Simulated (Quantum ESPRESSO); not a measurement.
# Sr$_{2}$MgH$_{6}$ (P-3m1) under strain

```yaml
crystal:
  lattice:
    - [5.47544, 0.00000, 0.00000]
    - [-2.73772, 4.74187, 0.00000]
    - [0.00000, 0.00000, 4.18847]
  atoms:
    - { symbol: Sr, position: [0.66667, 0.33333, 0.26265] }
    - { symbol: Sr, position: [0.33333, 0.66667, 0.73735] }
    - { symbol: Mg, position: [0.00000, 0.00000, 0.00000] }
    - { symbol: H, position: [0.82217, 0.64433, 0.76354] }
    - { symbol: H, position: [0.17783, 0.35566, 0.23646] }
    - { symbol: H, position: [0.35567, 0.17783, 0.76354] }
    - { symbol: H, position: [0.64434, 0.82217, 0.23646] }
    - { symbol: H, position: [0.82217, 0.17783, 0.76354] }
    - { symbol: H, position: [0.17783, 0.82217, 0.23646] }
```
The cell was made here from a computed Materials Project entry: atoms relaxed in the unchanged cell (PBE without dispersion, pw.x of a modified build of Quantum ESPRESSO, symmetry kept). The parent is Sr2MgH6 in P-3m1; whether this form has been observed was not checked. Stability against distortions was not tested.

The last row's change in full: strained by +2 % along the unique axis and by -1 % across it, atoms relaxed (PBE, pw.x of Quantum ESPRESSO); the other rows go along the same path.

Method: field gradients by PBE PAW (JTH datasets; density from pw.x of Quantum ESPRESSO, gradients reconstructed from it by a script), 30 Ha, k-mesh 5×5×6 through Γ. Values are those of the named site's first atom. Cores are frozen. Against all-electron runs on small test molecules, this scheme's |Vzz| missed by −3 to +1 % on H. Sr, Mg had no test against all-electron runs. Static lattice: thermal averaging is not included.

Unchanged cell: Vzz Sr (a.u.) = -0.359, Vzz Mg (a.u.) = 0.103.

Question: How do these values move along the path (axial strain (%): -2, +2)?

Answer: 
```json
[
 {"axial strain (%)": "-2", "Vzz Sr (a.u.)": "-0.454", "Vzz Mg (a.u.)": "0.114"},
 {"axial strain (%)": "0", "Vzz Sr (a.u.)": "-0.359", "Vzz Mg (a.u.)": "0.103"},
 {"axial strain (%)": "+2", "Vzz Sr (a.u.)": "-0.254", "Vzz Mg (a.u.)": "0.092"}
]
```
